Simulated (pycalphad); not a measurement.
Source of the numbers: pycalphad with the COST 507 light-alloy database (1999); pressure 1 atm. The database dates from 1999; later assessments differ in places, in temperatures and in the compounds included. Amounts are mole fractions of atoms.

**Question.** Give the equilibrium state of Mo-6.116Ti (wt.%) at 2800 K.

**Answer.** LIQUID, fraction 0.653, with 7.0 Ti wt.%; BCC_A2, fraction 0.347, with 4.4 Ti wt.%.

BCC_A2 is bcc.
